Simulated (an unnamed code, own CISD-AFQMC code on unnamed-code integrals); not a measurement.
H2OSi, SMILES `O=[SiH2]` (excited triplet) (charge 0, multiplicity 3). This triplet is an excited state, 2.76 eV above the relaxed singlet at the level composite: frozen-core CCSD(T) with HF/cc-pVQZ and the correlation energy extrapolated as X^-3 from cc-pVTZ and cc-pVQZ, plus phaseless AFQMC minus CCSD(T) in cc-pVTZ // B3LYP-D3(BJ)/def2-TZVP (unnamed code).

Z-matrix (Å, degrees):
```
Si
O 1 1.6595
H 1 1.5026 2 103.96
H 1 1.5026 3 109.51 2 -110.59
```
Charge 0, spin multiplicity 3.

Frozen-core correlation energies in cc-pVDZ at a geometry from B3LYP-D3(BJ)/def2-TZVP, on an HF energy of -364.89252 Ha (<S^2> = 2.01). Wave-function levels are from the unnamed code, the walk from an own CISD-AFQMC code on the unnamed code integrals (time step 0.005/Ha, trial state from CCSD amplitudes, largest double 0.03).

```json
[
 {"level": "MP2", "correlation energy (mHa)": "-222.8"},
 {"level": "CCSD", "correlation energy (mHa)": "-255.7"},
 {"level": "CCSD(T)", "correlation energy (mHa)": "-261.3"},
 {"level": "CCSDT(Q)", "correlation energy (mHa)": "-263.1"}
]
```

Task: What correlation energy does phaseless AFQMC give, and where does it lie among these levels?

Result: -263.1 ± 0.3 mHa (one standard error). AFQMC minus each level: MP2 -40.2 mHa, CCSD -7.4 mHa, CCSD(T) -1.8 mHa, CCSDT(Q) +0.0 mHa.
